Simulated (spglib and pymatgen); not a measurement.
Space group P-62m (No. 189); a = b = 6.4862 Å, c = 3.6359 Å, α = β = 90.00°, γ = 120.00°

| atom | site | symmetry | x | y | z |
|---|---|---|---|---|---|
| Mn | 3f | m2m | 0.0000 | 0.2466 | 0.0000 |
| Nb | 3g | m2m | 0.4152 | 0.4152 | 0.5000 |
| Si | 1b | -62m | 0.0000 | 0.0000 | 0.5000 |
| Si | 2c | -6.. | 0.3333 | 0.6667 | 0.0000 |

Problem. Decompose the zone-centre vibrations into irreducible representations and say which are IR or Raman active.

Solution. Point group -6m2, 9 atoms in the primitive cell, 27 modes. Γ = 2A1' + 2A2' + 7E' + A1'' + 4A2'' + 2E''. Acoustic: E' + A2''. IR active: 6E' + 3A2''. Raman active: 2A1' + 6E' + 2E''. Silent: 2A2' + A1''. (Labels as in phonopy's character tables, standard setting.)

Problem. State what symmetry allows for the dielectric, piezoelectric and elastic tensors.

Solution. 
| Quantity | Result |
|---|---|
| Point group | -6m2 |
| Centre of inversion | no |
| Chiral (Sohncke) group | no |
| Spontaneous polarisation | forbidden |
| Dielectric tensor | 2 independent; non-zero ε11, ε22, ε33 |
| Piezoelectric tensor | 1 independent; non-zero d11, d12, d26 |
| Elastic tensor | 5 independent; non-zero C11, C12, C13, C22, C23, C33, C44, C55, C66 |

(Cartesian frame: a along x, b in the xy plane; Voigt indices.)

The structure is the DFT-relaxed one (GGA, GGA+U or r2SCAN) of Materials Project entry mp-7829. Analysis: spglib and pymatgen, 0.01 Å.
